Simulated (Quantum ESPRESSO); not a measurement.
Worked example: self-consistent single point of InN (F-43m, 2 atoms in the cell) in Quantum ESPRESSO

Computed with PBE, SSSP 1.1.2 efficiency (PBE) pseudopotentials (plane waves; Quantum ESPRESSO 7.5).

The input file:

```fortran
&control
 calculation = 'scf'
 prefix = 'scf'
 outdir = './tmp'
 pseudo_dir = './'
 tprnfor = .true.
 tstress = .true.
/
&system
 ibrav = 2
 celldm(1) = 9.690557141
 nat = 2
 ntyp = 2
 ecutwfc = 55
 ecutrho = 440
 occupations = 'smearing'
 smearing = 'gaussian'
 degauss = 0.0099958
/
&electrons
 conv_thr = 1e-10
/
ATOMIC_SPECIES
In   114.8180  In.pbe-dn-rrkjus_psl.0.2.2.UPF
N     14.0070  N.pbe-n-radius_5.UPF
ATOMIC_POSITIONS crystal
In    0.000000000    0.000000000    0.000000000
N     0.250000000    0.250000000    0.250000000
K_POINTS automatic
9 9 9  0 0 0
```

Log, with long lists cut:

```
     file In.pbe-dn-rrkjus_psl.0.2.2.UPF: wavefunction(s)  5S renormalized
     G-vector sticks info
     --------------------
     sticks:   dense  smooth     PW     G-vecs:    dense   smooth      PW
     Sum        1417     721    211                35557    12507    2109

     bravais-lattice index     =            2
     lattice parameter (alat)  =       9.6906  a.u.
     unit-cell volume          =     227.5025 (a.u.)^3
     number of atoms/cell      =            2
     number of atomic types    =            2
     number of electrons       =        18.00
     number of Kohn-Sham states=           13
     kinetic-energy cutoff     =      55.0000  Ry
     charge density cutoff     =     440.0000  Ry
     scf convergence threshold =      1.0E-10
     mixing beta               =       0.7000
     number of iterations used =            8  plain     mixing
     Exchange-correlation= PBE
                           (   1   4   3   4   0   0   0)

     crystal axes: (cart. coord. in units of alat)
               a(1) = (  -0.500000   0.000000   0.500000 )
               a(2) = (   0.000000   0.500000   0.500000 )
               a(3) = (  -0.500000   0.500000   0.000000 )

     reciprocal axes: (cart. coord. in units 2 pi/alat)
               b(1) = ( -1.000000 -1.000000  1.000000 )
               b(2) = (  1.000000  1.000000  1.000000 )
               b(3) = ( -1.000000  1.000000 -1.000000 )

     ./In.pbe-dn-rrkjus_psl.0.2.2.UPF
     Pseudo is Ultrasoft + core correction, Zval = 13.0
     Using radial grid of 1241 points,  6 beta functions with:
     Q(r) pseudized with 0 coefficients

     ./N.pbe-n-radius_5.UPF
     Pseudo is Ultrasoft + core correction, Zval =  5.0
     Using radial grid of 1085 points,  4 beta functions with:
     Q(r) pseudized with 0 coefficients

     atomic species   valence    mass     pseudopotential
     In               13.00   114.81800     In( 1.00)
     N                 5.00    14.00700     N ( 1.00)

     24 Sym. Ops. (no inversion) found

   Cartesian axes

     site n.     atom                  positions (alat units)
         1        In     tau(   1) = (   0.0000000   0.0000000   0.0000000  )
         2        N      tau(   2) = (  -0.2500000   0.2500000   0.2500000  )

     number of k points=    35  Gaussian smearing, width (Ry)=  0.0100
                       cart. coord. in units 2pi/alat
        k(    1) = (   0.0000000   0.0000000   0.0000000), wk =   0.0027435
        k(    2) = (  -0.1111111   0.1111111  -0.1111111), wk =   0.0219479
        k(    3) = (  -0.2222222   0.2222222  -0.2222222), wk =   0.0219479
   [... 32 lines left out ...]

     Dense  grid:    35557 G-vectors     FFT dimensions: (  45,  45,  45)

     Smooth grid:    12507 G-vectors     FFT dimensions: (  36,  36,  36)

     Initial potential from superposition of free atoms

     starting charge      17.9963, renormalised to      18.0000

     Self-consistent Calculation

     iteration #  1     ecut=    55.00 Ry     beta= 0.70
     Davidson diagonalization with overlap
     ethr =  1.00E-02,  avg # of iterations =  4.0

     total energy              =    -164.64222046 Ry
     estimated scf accuracy    <       0.67119259 Ry

     iteration #  2     ecut=    55.00 Ry     beta= 0.70
     Davidson diagonalization with overlap
     ethr =  3.73E-03,  avg # of iterations =  3.2

     total energy              =    -164.79403255 Ry
     estimated scf accuracy    <       1.27798291 Ry

     iteration #  3     ecut=    55.00 Ry     beta= 0.70
     Davidson diagonalization with overlap
     ethr =  3.73E-03,  avg # of iterations =  2.2

     total energy              =    -165.00636836 Ry
     estimated scf accuracy    <       0.00817364 Ry

   [... 7 blocks of this kind left out ...]

     iteration # 11     ecut=    55.00 Ry     beta= 0.70
     Davidson diagonalization with overlap
     ethr =  4.85E-11,  avg # of iterations =  2.8

     total energy              =    -165.01350113 Ry
     estimated scf accuracy    <          3.7E-10 Ry

     iteration # 12     ecut=    55.00 Ry     beta= 0.70
     Davidson diagonalization with overlap
     ethr =  2.08E-12,  avg # of iterations =  4.9

     End of self-consistent calculation

          k = 0.0000 0.0000 0.0000 (  1471 PWs)   bands (ev):

    -5.8594  -5.2095  -5.2095  -5.2095  -4.9294  -4.9294   7.5139   8.1482
     8.1482   8.1482  17.1263  17.1263  17.1263

          k =-0.1111 0.1111-0.1111 (  1543 PWs)   bands (ev):

    -5.9407  -5.1933  -5.1933  -5.0012  -4.9303  -4.9303   6.5387   8.0521
     8.0521   8.9716  16.4008  17.2461  17.2461

   [... 33 blocks of this kind left out ...]

     the Fermi energy is     8.2418 ev

!    total energy              =    -165.01350113 Ry
     estimated scf accuracy    <          2.2E-11 Ry
     smearing contrib. (-TS)   =      -0.00003821 Ry
     internal energy E=F+TS    =    -165.01346292 Ry

     The total energy is F=E-TS. E is the sum of the following terms:
     one-electron contribution =     -49.14697143 Ry
     hartree contribution      =      39.72976904 Ry
     xc contribution           =     -53.05159731 Ry
     ewald contribution        =    -102.54466322 Ry

     convergence has been achieved in  12 iterations

     Forces acting on atoms (cartesian axes, Ry/au):

     atom    1 type  1   force =     0.00000000   -0.00000000    0.00000000
     atom    2 type  2   force =     0.00000000    0.00000000    0.00000000

     Total force =     0.000000     Total SCF correction =     0.000000

          total   stress  (Ry/bohr**3)                   (kbar)     P=      -50.47
  -0.00034306  -0.00000000  -0.00000000          -50.47       -0.00       -0.00
  -0.00000000  -0.00034306  -0.00000000           -0.00      -50.47       -0.00
  -0.00000000  -0.00000000  -0.00034306           -0.00       -0.00      -50.47

   JOB DONE.
```

The run converged in 12 iterations.

The starting cell comes from a database of computed structures (which also holds hypothetical and non-ambient phases and stackings), without a prior relaxation at this level. Its lattice was rescaled by a random factor within 2.5 % of one. With a pressure of about -5 GPa the cell is away from its equilibrium volume at this level. The run gives no clean gap (levels at the Fermi energy touch, overlap or are partly filled at this smearing), which alone does not show that the compound is a metal.
